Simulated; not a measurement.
**Boron (R-3m, 12 atoms a cell): how G0W0 depends on its starting point**

One-shot GW is not self-consistent; how far does the start matter for Boron (R-3m, 12 atoms a cell)?

Calculated with an electronic-structure code; G0W0 on several functionals, plane waves, PAW.

In doubt: masses and optical values from hybrid runs of this build are listed as unsure, which bears on the screening that GW takes from such a start.

### Step 1. Starting point

It takes space group R-3m (No. 166, trigonal). The conventional cell has a = 4.918 Å, b = 4.918 Å, c = 12.581 Å, α = 90.00°, β = 90.00°, γ = 120.00°. Nearest to B lie 6 B at 1.67 to 1.81 Å. B has 5 B at 1.79 to 1.81 Å nearest.

The cell and positions come from the Crystallography Open Database and are kept as given unless a step says otherwise. The default PAW set here is soft_2. Its files were made with PBE.

### Step 2. G0W0 on LDA

Now the one-shot GW correction: screening in the RPA, then the self-energy of the levels asked for.

This step: G0W0 on LDA, plane waves, PAW.

input.yaml

```yaml
crystal:
  lattice:
    - [2.45895, 1.4196754444, 4.1935]
    - [-2.45895, 1.4196754444, 4.1935]
    - [0.0, -2.8393508888, 4.1935]
  atoms:
    - { symbol: B, position: [0.01019, 0.65361, 0.01019] }
    - { symbol: B, position: [0.01019, 0.01019, 0.65361] }
    - { symbol: B, position: [0.65361, 0.01019, 0.01019] }
    - { symbol: B, position: [0.98981, 0.34639, 0.98981] }
    - { symbol: B, position: [0.34639, 0.98981, 0.98981] }
    - { symbol: B, position: [0.98981, 0.98981, 0.34639] }
    - { symbol: B, position: [0.22118, 0.6306, 0.22118] }
    - { symbol: B, position: [0.22118, 0.22118, 0.6306] }
    - { symbol: B, position: [0.6306, 0.22118, 0.22118] }
    - { symbol: B, position: [0.77882, 0.3694, 0.77882] }
    - { symbol: B, position: [0.3694, 0.77882, 0.77882] }
    - { symbol: B, position: [0.77882, 0.77882, 0.3694] }
kpoints:
  mp_grid: { grid: [4, 4, 4] }
hamiltonian:
  xc: lda
scf:
  occupations: { method: fixed }
gw:
  n_empty_bands: 564
  ecut_chi: 200.0
  qp_bands: [v4, c4]
  qp_kpoints: band_edges
  screening: { model: contour_deformation }
```

Run with:

```sh
> dft run input.yaml --threads 3 --pin off --max-ram 64512MiB --backend cuda --events-out ev --progress --plain --runs-dir out --devices 1 --max-vram 24GiB  # rebuilt from the run's record
```

Numbers of over 12 decimals in the logs are rounded to 6 here.

The program printed:

```text
GPUs: using 1 of 1 available (devices: 1).
Engine: dft, x86_64-unknown-linux-gnu
Pseudopotentials: kind: paw
Pseudopotential: B, paw, valence charge 3, recommended cutoff 420 eV (normal), B.paw
Functional definition: SPW92
  exchange = slater_x
  correlation = pw_c
device memory: the entry about to start is reckoned to put 0.9 GiB on a device that reports 74.6 GiB free (of which the cap on the GPU budget leaves the run 24.0 GiB)
GPU FFT provider: cuFFT
GPU libraries: cuBLAS 13.8.2, cuFFT 12.4.0, cuSOLVER 12.3.4
Crystal: 12 atoms, lattice volume = 87.835 Å³
Basis set: ecut = 420 eV, 1731 PW (Γ)
Bands: 30, of which v1, the nominal top of the filled ones, is band 18 counted from 1 (17 counted from 0)
Symmetry: 12 space group operations
Space group: R-3m (ITA 166), of the structure as read, at distance tolerance 4.4e-5 Å
k-points: 13 of 64
Non-local potential: B, projectors of the file, l = 0: 2, l = 1: 2, l = 2: 1
PAW form: soft (Blöchl's): semilocal exchange-correlation on the pseudo side does not see the compensation charge
PAW frozen core: B, regenerated for the run's functional, and the local potential with it (the file was generated under x = pbe(κ = 0.804, μ = 0.219515), c = pbe(β = 0.066725))
PAW one-centre angular grid: B, 110 points (default); XC on 64 Gauss nodes
Initial density: superposition of atomic densities (neutral atoms: chi_scale 0, normalization atom), corrected by the library's trained network
Initial wavefunctions: pseudopotential atomic-orbital guess
GPU buffer pool allocated for 46656 grid points (all kernels)
GPU transforms: local potential and band sums: pruned to the plane-wave sphere, on 36×36×36
Functional: x = slater, c = lda
SCF iter   1: F=—  HF=-1797.153366 eV  |F-HF|=—  |Δ(HF+E_count)|=         —  Δρ=7.59e-3  dr2=4.11e-2  ethr=1.77e-3  ⟨swp⟩=4.2  Hψ=1815  notcnv=0  defer=125
preconditioner: auto → none  [insulator: Δε(μ)=1.525 eV  Ē_g=12.215 eV  n_scr=14 (ndim 8)  ℏωp=23.8 eV  f_vac=0.000  ε∞_Penn≈4.8]
SCF iter   2: F=—  HF=-1797.137417 eV  |F-HF|=—  |Δ(HF+E_count)|=   1.59e-2  Δρ=3.27e-3  dr2=5.12e-3  ethr=1.14e-4  ⟨swp⟩=2.2  Hψ=723  notcnv=0  defer=127
SCF iter   3: F=—  HF=-1797.135761 eV  |F-HF|=—  |Δ(HF+E_count)|=   1.66e-3  Δρ=8.38e-4  dr2=8.42e-4  ethr=1.42e-5  ⟨swp⟩=2.0  Hψ=572  notcnv=0  defer=127
SCF iter   4: F=—  HF=-1797.135512 eV  |F-HF|=—  |Δ(HF+E_count)|=   2.49e-4  Δρ=3.17e-4  dr2=6.37e-5  ethr=2.34e-6  ⟨swp⟩=2.0  Hψ=524  notcnv=0  defer=127
SCF iter   5: F=—  HF=-1797.135498 eV  |F-HF|=—  |Δ(HF+E_count)|=   1.41e-5  Δρ=8.87e-5  dr2=7.24e-6  ethr=1.77e-7  ⟨swp⟩=2.0  Hψ=544  notcnv=0  defer=122
SCF iter   6: F=-1797.135496 eV  HF=-1797.135496 eV  |F-HF|=1.09e-8  |Δ(HF+E_count)|=   2.02e-6  Δρ=1.24e-5  dr2=6.35e-8  ethr=2.78e-10  ⟨swp⟩=9.5  Hψ=2079  notcnv=0
SCF 1 converged in 6 iterations: F = -1797.135496 eV  dr2 = 6.35e-8
  greatest PAW one-centre occupation: 0.540 electrons in one spin orbital (limit 2), on the B atom at site 5 (counted from 0), in its partial waves of l = 0
device memory: the entry about to start is reckoned to put 1.0 GiB (of the 1.1 GiB reckoned in all, the device holds 0.1 GiB already) on a device that reports 74.5 GiB free (of which the cap on the GPU budget leaves the run 23.9 GiB)
NSCF: frozen V_eff on 13 k-points, pencils in batches of 32, up to order 120
the band table was solved once the SCF had ended and its energy, with any forces and stress, was formed, with the checks that follow a solve (1645 applications of the Hamiltonian). They found nothing against the state; the energy, forces and stress were not computed again (output.eigenvalues in the input reference)
device memory: the entry about to start is reckoned to put 4.6 GiB on a device that reports 74.0 GiB free (of which the cap on the GPU budget leaves the run 24.0 GiB)
NSCF: frozen V_eff on 13 k-points
G₀W₀ screening: q 1/13
[... further progress lines ...]
device memory: the entry about to start is reckoned to put 0.4 GiB on a device that reports 71.0 GiB free (of which the cap on the GPU budget leaves the run 24.0 GiB)
NSCF: frozen V_eff on 1 k-points
device memory: the entry about to start is reckoned to put 0.4 GiB on a device that reports 70.8 GiB free (of which the cap on the GPU budget leaves the run 24.0 GiB)
NSCF: frozen V_eff on 1 k-points
device memory: the entry about to start is reckoned to put 0.4 GiB on a device that reports 70.8 GiB free (of which the cap on the GPU budget leaves the run 24.0 GiB)
NSCF: frozen V_eff on 1 k-points
SCF converged after 6 iterations
Free energy (F): -1797.135496 eV
Harris-Foulkes:  -1797.135496 eV  (|F-HF|=1.09e-8)
Internal energy: -1797.135496 eV  (E = F + TS)
E sigma→0 (E₀):  -1797.135496 eV
Fermi energy:    8.727306 eV
--- Per-component energies (eV) ---
  E_band       = 84.803081
  E_kinetic    = 597.276445
  E_local      = -378.006900  (includes V_loc(G=0)·N_el)
  E_nonlocal   = 141.697945
  E_hartree    = 110.774415
  E_xc         = -386.400430
  E_vxc        = -460.099319  (∫ρ·V_xc dr)
  E_paw        = -871.048911  (= ΣΔE_a)
  E_vpaw       = -37.614765  (= ΣTr[D̂ρ^β])
  E_aug_tail   = -0.000041  (compensation charges beyond the density's cutoff)
  E_ewald      = -1011.978030
  E_core_change = 0.550011  (= ΣΔE_core)
  E_smearing   = -0.000000  (= −TS)
  E_closure    = -0.000000  (closes the sum)
  Σ components = -1797.135496   (vs F -1797.135496, Δ=0.00e0)
--- Band table (eV; the first three rows and the last of 13) ---
  k-point 0: bands = [... 14 lower, 7.3697, 7.9092, 7.9092, 8.3727, 10.1695, 13.1976, 13.1976, 13.4095, ... 8 higher]
  k-point 1: bands = [... 14 lower, 6.5174, 6.6443, 7.2164, 8.0848, 10.7135, 12.0085, 12.5919, 13.5981, ... 8 higher]
  k-point 2: bands = [... 14 lower, 6.0927, 6.8429, 7.0622, 8.1541, 10.6544, 11.9449, 12.3071, 13.5767, ... 8 higher]
  k-point 12: bands = [... 14 lower, 5.8067, 6.9004, 6.9004, 8.7273, 11.3281, 11.4827, 11.4827, 13.5849, ... 8 higher]
--- G₀W₀: contour deformation, 7 samples at zero and on the imaginary axis and 2 off it, 64 q-points, 564 empty bands' worth ---
  eigenvalues of the whole cell's RPA ε∞ on this k-mesh (on a slab, of 1 + 4πα/V) = 7.4690, 10.2524, 10.2524; static W/v taken at q = 0 is 0.107661
  gw.qp_kpoints: band_edges: 13 of 13 stored k-points solved, in 1 pass; an edge of the gap read off the rows below is read off those points alone
    ik  band        ε_KS         Σx   Σc(E_QP)       V_xc       Z   E_QP_lin       E_QP  E_QP is
     0    15      7.3697   -15.1656     1.2465   -13.4786  0.7827     6.9275     6.9292  root
     0    16      7.9092   -17.1281     2.0119   -14.5672  0.7754     7.3570     7.3602  root
     0    17      7.9092   -17.1281     2.0119   -14.5672  0.7754     7.3570     7.3602  root
     0    18      8.3727   -15.4807     0.7701   -14.4503  0.7894     8.1119     8.1123  root
     0    19     10.1695    -8.1854    -3.8012   -12.2361  0.8042    10.4194    10.4190  root
     0    20     13.1976    -7.3112    -5.8305   -13.6606  0.7602    13.7213    13.7165  root
     0    21     13.1976    -7.3112    -5.8305   -13.6606  0.7602    13.7213    13.7165  root
     0    22     13.4095    -8.2713    -5.2588   -14.0327  0.7717    13.9126    13.9121  root
     1    15      6.5174   -17.1659     2.3473   -14.1963  0.7636     5.8892     5.8951  root
     1    16      6.6443   -16.2407     1.5678   -14.2593  0.7760     6.2289     6.2307  root
     1    17      7.2164   -16.4750     1.8159   -14.1642  0.7760     6.7187     6.7215  root
     1    18      8.0848   -16.9939     1.8609   -14.6161  0.7780     7.5652     7.5679  root
     1    19     10.7135    -7.7711    -4.3635   -12.4672  0.7951    11.0470    11.0461  root
     1    20     12.0085    -8.1419    -4.7043   -13.2466  0.7895    12.4107    12.4090  root
     1    21     12.5919    -7.9674    -5.2547   -13.6989  0.7753    13.0718    13.0686  root
     1    22     13.5981    -7.5144    -5.7815   -13.7604  0.7592    14.0654    14.0627  root
     2    15      6.0927   -15.6604     1.5856   -13.5979  0.7753     5.6134     5.6158  root
     2    16      6.8429   -16.5434     1.9478   -14.1078  0.7719     6.3523     6.3551  root
     2    17      7.0622   -15.6609     1.3695   -13.9346  0.7813     6.7044     6.7055  root
     2    18      8.1541   -17.1838     1.9301   -14.7105  0.7771     7.6079     7.6109  root
     2    19     10.6544    -9.0055    -4.1146   -13.4339  0.7912    10.9689    10.9681  root
     2    20     11.9449    -8.0934    -5.2269   -13.6750  0.7778    12.3010    12.2996  root
     2    21     12.3071    -7.7224    -4.9953   -13.1742  0.7843    12.7659    12.7635  root
     2    22     13.5767    -8.1220    -5.1864   -13.6419  0.7817    13.9114    13.9102  root
[...]
12    15      5.8067   -15.8752     1.8583   -13.5745  0.7707     5.3616     5.3643  root
    12    16      6.9004   -15.5026     1.3528   -13.7728  0.7814     6.5220     6.5233  root
    12    17      6.9004   -15.5026     1.3528   -13.7728  0.7814     6.5220     6.5233  root
    12    18      8.7273   -15.3788     0.5668   -14.5712  0.7913     8.4862     8.4866  root
    12    19     11.3281    -7.9198    -4.4964   -12.8423  0.7917    11.7559    11.7543  root
    12    20     11.4827    -8.5331    -4.4884   -13.4479  0.7899    11.9107    11.9091  root
    12    21     11.4827    -8.5331    -4.4884   -13.4479  0.7899    11.9107    11.9091  root
    12    22     13.5849    -7.3755    -6.0868   -13.9338  0.7500    14.0603    14.0565  root
```

The job ended after 19 s (1 × NVIDIA H100 80GB HBM3 (shared by 3 runs) with 3 threads of AMD EPYC 7R13 (Zen 3), shared host; peak memory 2 GiB; 34 s of CPU time).

In the SCF lines HF is the Harris–Foulkes energy and dr2 the Hartree energy of the density residual, in eV; the loop may stop once dr2 is under the threshold and the program's other checks hold. Hψ counts applications of the Hamiltonian.

Numbers from this step:

```yaml
bands_summed: 582
rpa_eps_infinity_on_this_mesh_eigenvalues: 7.469, 10.25, 10.25
plane_waves_in_the_screening_matrix: 549
q_points_in_the_mesh: 64
g0w0_gap_on_the_mesh: 1.932 eV
k_of_the_valence_top: -0.5, -0.5, -0.5
k_of_the_conduction_bottom: 0, 0, 0
starting_gap_on_the_mesh: 1.442 eV
z_at_the_valence_top: 0.7913
z_at_the_conduction_bottom: 0.8042
least_direct_g0w0_gap_on_the_computed_points: 2.307 eV
```

The gap on the mesh goes from 1.44 eV to 1.93 eV, a correction of +0.49 eV. Between the two edge states, bare exchange in place of the xc potential would open the gap by 4.86 eV, and correlation takes back 4.37 eV.

### Step 3. G0W0 on HSE06

One-shot GW remembers its start. Another functional's orbitals and levels show by how much.

This step: G0W0 on HSE06, plane waves, PAW.

Changes to input.yaml since step 2:

```diff
@@ -21,3 +21,3 @@
 hamiltonian:
-  xc: lda
+  xc: hse06
 scf:
```

The program printed:

```text
GPUs: using 1 of 1 available (devices: 1).
[...]
davidson cushion auto → on  (no smearing: the cushion is to keep the highest requested band from converging to the state above it; pin scf.eigensolver.cushion to override)
[...]
GPU FFT provider: cuFFT
GPU libraries: cuBLAS 13.8.2, cuFFT 12.4.0, cuSOLVER 12.3.4
Crystal: 12 atoms, lattice volume = 87.835 Å³
Basis set: ecut = 420 eV, 1731 PW (Γ)
Bands: 30, of which v1, the nominal top of the filled ones, is band 18 counted from 1 (17 counted from 0)
Symmetry: 12 space group operations
[...]
k-points: 13 of 64
[...]
GPU buffer pool allocated for 46656 grid points (all kernels)
[...]
SCF iter   1: F=—  HF=-1870.943538 eV  |F-HF|=—  |Δ(HF+E_count)|=         —  Δρ=6.63e-3  dr2=3.56e-2  ethr=1.77e-3  ⟨swp⟩=7.6  Hψ=2020  notcnv=0
[...]
SCF iter   4: F=-1870.934881 eV  HF=-1870.934883 eV  |F-HF|=1.42e-6  |Δ(HF+E_count)|=   5.03e-5  Δρ=2.87e-4  dr2=4.68e-5  ethr=1.29e-7  ⟨swp⟩=2.7  Hψ=1974  notcnv=0
SCF 1 stopped early in 4 iterations: F = -1870.934881 eV  dr2 = 4.68e-5
[...]
GPU FFT provider: cuFFT
GPU libraries: cuBLAS 13.8.2, cuFFT 12.4.0, cuSOLVER 12.3.4
[...]
GPU buffer pool allocated for 46656 grid points (all kernels)
[...]
Frozen-core exchange: fock
[...]
Internal energy: -1872.244586 eV  (E = F + TS)
E sigma→0 (E₀):  -1872.244586 eV
Fermi energy:    8.657751 eV
[...]
--- Band table (eV; the first three rows and the last of 13) ---
  k-point 0: bands = [... 14 lower, 7.0865, 7.4622, 7.4622, 8.2606, 10.6686, 14.1892, 14.1892, 14.2686, ... 5 higher]
  k-point 1: bands = [... 14 lower, 5.9285, 6.2847, 6.8179, 7.6869, 11.3182, 12.7154, 13.4358, 14.5405, ... 5 higher]
  k-point 2: bands = [... 14 lower, 5.7122, 6.4250, 6.8023, 7.7249, 11.2004, 12.6764, 13.0865, 14.3179, ... 5 higher]
  k-point 12: bands = [... 14 lower, 5.4021, 6.6211, 6.6211, 8.6578, 11.9785, 12.1529, 12.1529, 14.5958, ... 5 higher]
  guard bands above this table: 3 of the run's 30 bands. The solve was not asked for them (output.publish_guard_bands: true or output.eigenvalues: true publishes all)
[...]
0    15      7.0865   -15.4221     1.2846   -13.8489  0.8068     6.7975     6.7980  root
     0    16      7.4622   -17.1736     1.9042   -15.0080  0.8006     7.2004     7.2009  root
     0    17      7.4622   -17.1736     1.9042   -15.0080  0.8006     7.2004     7.2009  root
     0    18      8.2606   -15.5335     0.8076   -14.4992  0.8121     8.0336     8.0340  root
     0    19     10.6686    -7.8905    -3.6993   -11.5037  0.8254    10.5826    10.5825  root
     0    20     14.1892    -7.1778    -5.4795   -12.5276  0.7870    14.0596    14.0593  root
     0    21     14.1892    -7.1778    -5.4795   -12.5276  0.7870    14.0596    14.0593  root
     0    22     14.2686    -8.1877    -4.9310   -13.0483  0.7960    14.1982    14.1982  root
[...]
12    19     11.9785    -7.8295    -4.2552   -12.0631  0.8144    11.9569    11.9569  root
    12    20     12.1529    -8.4171    -4.2615   -12.6624  0.8133    12.1367    12.1367  root
    12    21     12.1529    -8.4171    -4.2615   -12.6624  0.8133    12.1367    12.1367  root
    12    22     14.5958    -7.2662    -5.6966   -12.7806  0.7784    14.4141    14.4136  root
[key lines of the parts left out:]
Free energy (F): -1872.244586 eV
```

It took 58 s on 1 × NVIDIA H100 80GB HBM3 (shared by 3 runs) with 3 threads; peak memory 2.2 GiB.

This step gave:

- bands summed: 582
- RPA ε∞ on this mesh (eigenvalues): 6.245, 8.259, 8.259
- plane waves in the screening matrix: 549
- q-points in the mesh: 64
- G0W0 gap on the mesh: 2.167 eV
- k of the valence top: -0.5, -0.5, -0.5
- k of the conduction bottom: 0, 0, 0
- starting gap on the mesh: 2.011 eV
- Z at the valence top: 0.8138
- Z at the conduction bottom: 0.8254
- least direct G0W0 gap on the computed points: 2.549 eV

Against the run with 4×4×4 mesh, 564 empty bands, screening to 200 eV on LDA, the gap moves by +0.23 eV, while the start moved by +0.57 eV.

### Step 4. G0W0 on PBE0

This step: G0W0 on PBE0, plane waves, PAW.

Changes to input.yaml since step 3:

```diff
@@ -21,3 +21,3 @@
 hamiltonian:
-  xc: hse06
+  xc: pbe0
 scf:
```

The program printed:

```text
GPUs: using 1 of 1 available (devices: 1).
[...]
GPU FFT provider: cuFFT
GPU libraries: cuBLAS 13.8.2, cuFFT 12.4.0, cuSOLVER 12.3.4
Crystal: 12 atoms, lattice volume = 87.835 Å³
Basis set: ecut = 420 eV, 1731 PW (Γ)
Bands: 30, of which v1, the nominal top of the filled ones, is band 18 counted from 1 (17 counted from 0)
Symmetry: 12 space group operations
[...]
k-points: 13 of 64
[...]
0    21     14.5666    -7.1675    -5.3589   -12.1419  0.8005    14.1835    14.1821  root
     0    22     14.6348    -8.1837    -4.8252   -12.6795  0.8104    14.3064    14.3054  root
[...]
12    19     12.3280    -7.8247    -4.1746   -11.7094  0.8242    12.0386    12.0381  root
    12    20     12.4965    -8.4097    -4.1844   -12.3164  0.8233    12.2192    12.2188  root
    12    21     12.4965    -8.4097    -4.1844   -12.3164  0.8233    12.2192    12.2188  root
    12    22     14.9858    -7.2567    -5.5682   -12.3834  0.7934    14.5463    14.5442  root
[key lines of the parts left out:]
Free energy (F): -1872.863820 eV
Fermi energy:    8.321778 eV
```

Wall time 87 s (1 × NVIDIA H100 80GB HBM3 (shared by 3 runs) with 3 threads); peak memory 2.2 GiB; 1.8 min of CPU time.

This step gave:

```yaml
bands_summed: 582
rpa_eps_infinity_on_this_mesh_eigenvalues: 5.770, 7.459, 7.459
plane_waves_in_the_screening_matrix: 549
g0w0_gap_on_the_mesh: 2.285 eV
k_of_the_valence_top: -0.5, -0.5, -0.5
k_of_the_conduction_bottom: 0, 0, 0
starting_gap_on_the_mesh: 2.676 eV
least_direct_g0w0_gap_on_the_computed_points: 2.671 eV
```

Against the run with 4×4×4 mesh, 564 empty bands, screening to 200 eV on HSE06, the gap moves by +0.12 eV, while the start moved by +0.67 eV.

### Step 5. Side by side

All on the 4×4×4 mesh with 564 empty bands and screening to 200 eV. Times are wall times on 1 × NVIDIA H100 80GB HBM3 (shared by 3 runs) with 3 threads of AMD EPYC 7R13 (Zen 3), shared host, good to a factor of about two.

```
start  starting gap (eV)  shift (eV)  G0W0 gap (eV)  RPA ε∞ (harmonic mean)  Z (valence, conduction)  time
  LDA               1.44       +0.49           1.93                    9.12               0.79, 0.80  19 s
HSE06               2.01       +0.16           2.17                    7.46               0.81, 0.83  58 s
 PBE0               2.68       −0.39           2.28                    6.80               0.82, 0.83  87 s
```

The parts of the quasiparticle energy at the two band edges (eV; QP = start + Σx + Σc − Vxc):

```
  run               edge  start      Σx     Σc     Vxc     Z     QP
  LDA        valence top   8.73  -15.38   0.57  -14.57  0.79   8.49
  LDA  conduction bottom  10.17   -8.19  -3.80  -12.24  0.80  10.42
HSE06        valence top   8.66  -15.44   0.63  -14.57  0.81   8.42
HSE06  conduction bottom  10.67   -7.89  -3.70  -11.50  0.83  10.58
 PBE0        valence top   8.32  -15.46   0.59  -14.91  0.82   8.36
 PBE0  conduction bottom  11.00   -7.83  -3.65  -11.13  0.83  10.64
```

For a hybrid start, Vxc holds its share of exact exchange.

### Step 6. Results

| Item | Value |
| --- | --- |
| G0W0@LDA | 1.93 eV (start 1.44 eV) |
| G0W0@HSE06 | 2.17 eV (start 2.01 eV) |
| G0W0@PBE0 | 2.28 eV (start 2.68 eV) |
| known limits | not at the basis limit |

In words: The starting gaps span 1.23 eV and the G0W0 gaps 0.35 eV. Between LDA and PBE0, 0.35 eV of the 1.23 eV survives, 29 %. PBE0 screens less than LDA (ε∞ 6.80 against 9.12). Of the 0.35 eV by which its G0W0 gap is higher, the correlation part gives +0.13 eV, and exchange with the one-particle terms, which follow the orbitals, +0.23 eV. On PBE0 the correction is negative: that start lies above its own G0W0 value. The smallest correction, +0.16 eV, is on HSE06, the start nearest to reproducing itself. Bands and cutoff are finite, so the gap is not at the basis limit. The miss can reach some tenths of an eV and take either sign; the mesh is an error of its own. The program warns that the mesh is coarse for exact exchange, which bears on the hybrid start's gap.

[Paths, hosts, dates, memory and timing lines, banners, echoed tables and standing remarks are left out of the program output.]

[Logs are printed without paths, hosts, clocks, repeated set-up lines and the standing remarks that a program may print on its own settings, such as how far it seeks lower states.]

[Runs of the session that timed out or met a known fault of the program may be left out.]

[Cells called generated may have been cut or substituted from an entry of the Crystallography Open Database or the Materials Project.]

[Hosts, paths, dates, database ids (printed as entryN), source tags and the programs' standing remarks are cut or masked in the printed files.]
